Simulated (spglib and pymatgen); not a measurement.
Space group P-1 (No. 2); a = 5.274 Å, b = 8.077 Å, c = 8.448 Å, α = 89.86°, β = 79.55°, γ = 87.87°

| atom | site | symmetry | x | y | z |
|---|---|---|---|---|---|
| Co | 2i | 1 | 0.2626 | 0.1946 | 0.8077 |
| B | 2i | 1 | 0.1307 | 0.2617 | 0.4556 |
| H | 2i | 1 | 0.4863 | 0.2411 | 0.5223 |
| P | 2i | 1 | 0.1955 | 0.5721 | 0.2926 |
| P | 2i | 1 | 0.2314 | 0.0650 | 0.1853 |
| Pb | 2i | 1 | 0.7329 | 0.3019 | 0.0783 |
| O | 2i | 1 | 0.0208 | 0.4272 | 0.8078 |
| O | 2i | 1 | 0.0719 | 0.1282 | 0.3518 |
| O | 2i | 1 | 0.0995 | 0.9099 | 0.1419 |
| O | 2i | 1 | 0.1231 | 0.6830 | 0.4487 |
| O | 2i | 1 | 0.2139 | 0.2083 | 0.0623 |
| O | 2i | 1 | 0.2632 | 0.3946 | 0.3510 |
| O | 2i | 1 | 0.3087 | 0.2098 | 0.5625 |
| O | 2i | 1 | 0.4453 | 0.6302 | 0.1885 |
| O | 2i | 1 | 0.5190 | 0.0306 | 0.1937 |

Primitive lattice vectors (Å):
```
 5.2745   0.0000   0.0000
 0.2995   8.0718   0.0000
 1.5319  -0.0365   8.3083
```

### Question
Compute the reciprocal basis b1, b2, b3 (a_i·b_j = 2π δ_ij).

### Answer
rows in 1/Å:
```
 1.1912  -0.0442  -0.2198
 0.0000   0.7784   0.0034
 0.0000   0.0000   0.7563
```

Zone volume 0.7013 Å⁻³.

### Question
How many irreducible k-points remain of a Γ-centred 5×3×3 mesh, with time reversal?

### Answer
23 of 45.

Structure: Materials Project mp-1193243, relaxed with DFT. Worked out with spglib and pymatgen to 0.01 Å.
